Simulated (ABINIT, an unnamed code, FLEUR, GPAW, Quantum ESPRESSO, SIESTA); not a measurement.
## YMg6Si (P1, 8 atoms in the cell) computed with different codes at matched settings

Self-consistent single point.

```yaml
crystal:
  lattice:
    - [4.95038, 0.00000, 0.00000]
    - [0.00000, 3.27715, 5.58258]
    - [0.00000, -3.27715, 5.58258]
  atoms:
    - { symbol: Y, position: [0.99904, 0.82821, 0.82370] }
    - { symbol: Mg, position: [0.00307, 0.33323, 0.84198] }
    - { symbol: Mg, position: [0.99675, 0.82642, 0.32549] }
    - { symbol: Mg, position: [0.99901, 0.32323, 0.32549] }
    - { symbol: Mg, position: [0.48222, 0.17251, 0.66090] }
    - { symbol: Mg, position: [0.50921, 0.66217, 0.16922] }
    - { symbol: Mg, position: [0.50764, 0.16882, 0.18245] }
    - { symbol: Si, position: [0.50306, 0.68540, 0.67075] }
```

All programs got the same cell, k-point mesh and kind of occupations (in the unnamed code's words: kpoints.mp_grid.grid = 3 3 3; scf.occupations.method = fermi_dirac; scf.occupations.width = 0.1 eV); potentials, basis and cutoffs are each program's usual ones.

```tsv
code	model	pressure (GPa)	largest force (eV/Å)	cutoff
unnamed code	LDA (PW92), PAW files made with PBE	-2.27	0.458	default
ABINIT	LDA (PW92), norm-conserving pseudopotentials (PseudoDojo nc-sr-04 LDA standard)	-2.23	0.459	84 Ry
FLEUR	LDA (Perdew-Zunger), all-electron FLAPW (FLEUR), scalar-relativistic valence	–	0.461	Kmax 3.9 1/bohr
GPAW	LDA (Perdew-Wang 92), GPAW PAW datasets LDA (gpaw-data 1.0.1)	-2.28	0.458	850 eV
SIESTA	LDA PW92, numerical atomic orbitals DZP, PseudoDojo LDA standard norm-conserving potentials (rewritten from UPF to PSML)	-1.25	0.602	grid 400 Ry
Quantum ESPRESSO	LDA (PW92), PseudoDojo standard norm-conserving (LDA) pseudopotentials	-2.22	0.459	85 Ry
```

Size of the force on each atom (eV/Å): Sizes of forces hide their directions.

```
code                 Y1    Mg2    Mg3    Mg4    Mg5    Mg6    Mg7    Si8
----------------  -----  -----  -----  -----  -----  -----  -----  -----
unnamed           0.431  0.298  0.376  0.375  0.458  0.300  0.301  0.132
ABINIT            0.433  0.300  0.377  0.376  0.459  0.301  0.303  0.131
FLEUR             0.431  0.299  0.378  0.376  0.461  0.303  0.304  0.136
GPAW              0.432  0.299  0.377  0.375  0.458  0.300  0.301  0.131
SIESTA            0.460  0.422  0.481  0.544  0.602  0.353  0.512  0.178
Quantum ESPRESSO  0.433  0.300  0.377  0.376  0.459  0.301  0.303  0.131
```

A dash marks a value that a program does not give, or that is left out as unsure.

The spread over the programs that give each value: pressure within 1.03 GPa; largest force within 0.144 eV/Å.

The starting cell comes from a database of computed structures (which also holds hypothetical and non-ambient phases and stackings), without a prior relaxation at this level. Its atoms were displaced at random from the sites of space group no. 38. On the unnamed code's run: Without a gap this mesh is coarse (it stands for a supercell whose shortest vector is 15 Å).

**Question.** Why do the programs differ, and what cannot be compared?

**Answer.** Differences of this kind can come from the potentials, where these differ, and from what each basis and cutoff leave unconverged. The zero of total energies and Fermi levels follows the potentials and each program's conventions, so they are not compared here. SIESTA uses small atom-centred bases, whose incompleteness enters pressures, forces and empty levels differently from a plane-wave cutoff. FLEUR treats all electrons, but the usual bases taken here (sphere radii, linearisation, local orbitals, empty states) were not tested for convergence, so the values are no reference for the others. The unnamed code's pressure is given at a fixed set of plane waves, as the other plane-wave codes print theirs. In the pressure, SIESTA (by 1.01) lies more than 1 GPa from the median of the plane-wave programs. In the force vectors, SIESTA (by 0.216) lies more than 0.08 eV/Å from the median of the plane-wave programs.

The shared mesh is coarse (it stands for a supercell whose shortest vector is 15 Å), so the values are not converged in it.

Left out of this page: CP2K (unsound by tests on forces, stress, charge or solver warnings).

The unnamed code is a quantum-chemistry and plane-wave program.

Keys are those of the unnamed code.
